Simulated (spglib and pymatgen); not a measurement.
Space group I4₁md (No. 109); a = b = 4.137 Å, c = 14.433 Å, α = β = γ = 90.00°

| atom | site | symmetry | x | y | z |
|---|---|---|---|---|---|
| Gd | 4a | 2mm. | 0.0000 | 0.0000 | 0.8741 |
| Al | 4a | 2mm. | 0.0000 | 0.0000 | 0.4581 |
| Si | 4a | 2mm. | 0.0000 | 0.0000 | 0.2927 |

Problem. How many optical modes are there at Γ, of which symmetry, and which show in IR and Raman spectra?

Solution. Point group 4mm, 6 atoms in the primitive cell, 18 modes. Γ = 3A1 + 3B1 + 6E. Acoustic: A1 + E. IR active: 2A1 + 5E. Raman active: 2A1 + 3B1 + 5E. Silent: none. (Labels as in phonopy's character tables, standard setting.)

Problem. Which tensor components does the point group allow?

Solution. 
| Item | Value |
|---|---|
| Point group | 4mm |
| Centre of inversion | no |
| Chiral (Sohncke) group | no |
| Spontaneous polarisation | allowed, components z |
| Dielectric tensor | 2 independent; non-zero ε11, ε22, ε33 |
| Piezoelectric tensor | 3 independent; non-zero d15, d24, d31, d32, d33 |
| Elastic tensor | 6 independent; non-zero C11, C12, C13, C22, C23, C33, C44, C55, C66 |

(Cartesian frame: a along x, b in the xy plane; Voigt indices.)

The structure is the DFT-relaxed one (GGA, GGA+U or r2SCAN) of Materials Project entry mp-1224619. By spglib and pymatgen, symprec 0.01 Å.
